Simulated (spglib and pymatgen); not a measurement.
**Ce2Ge3Rh: a form to analyse**

Space group Imm2 (No. 44); a = 4.0779 Å, b = 4.2811 Å, c = 14.9420 Å, α = β = γ = 90.00°

```tsv
atom	site	symmetry	x	y	z
Ce	2a	mm2	0.0000	0.0000	0.8771
Ce	2b	mm2	0.0000	0.5000	0.1213
Ge	2a	mm2	0.0000	0.0000	0.2962
Ge	2a	mm2	0.0000	0.0000	0.4608
Ge	2b	mm2	0.5000	0.0000	0.2036
Rh	2b	mm2	0.5000	0.0000	0.0410
```

Problem. Which lines does a powder of this crystal give with neutron radiation (λ = 1.5401 Å)?

Solution. Simulated powder pattern, neutron, λ = 1.5401 Å (kinematic, ideal powder, no thermal factors, coherent scattering alone; the 30 strongest lines at most, above 1 %, up to 2θ = 90°):

```csv
2θ (°),d (Å),I/Imax (%),hkl
21.57,4.116,27,(011)
22.58,3.934,20,(101)
27.44,3.247,7.4,(013)
32.57,2.746,100,(112)
36.63,2.450,29,(015)
37.26,2.410,48,(105)
42.17,2.141,39,(020)
44.38,2.039,35,(200)
47.55,1.910,32,(017)
47.72,1.904,33,(116)
48.06,1.891,21,(107)
48.35,1.880,9.8,(121)
49.86,1.827,12,(211)
57.52,1.601,45,(125)
58.85,1.567,25,(215)
62.88,1.476,40,(220)
65.82,1.417,25,(127)
67.06,1.394,38,(217)
70.56,1.333,20,(1 1 10)
71.03,1.326,27,(132)
73.45,1.288,9.3,(035)
74.21,1.277,26,(312)
76.40,1.245,14,(0 0 12)
76.98,1.237,15,(305)
80.95,1.186,15,(037)
81.08,1.185,15,(136)
82.70,1.166,5.7,(231)
84.13,1.149,15,(316)
84.38,1.147,9.4,(307)
89.58,1.093,6.1,(2 1 11)
```

The structure is the DFT-relaxed one (GGA, GGA+U or r2SCAN) of Materials Project entry mp-1226876. Analysis: spglib and pymatgen, 0.01 Å.
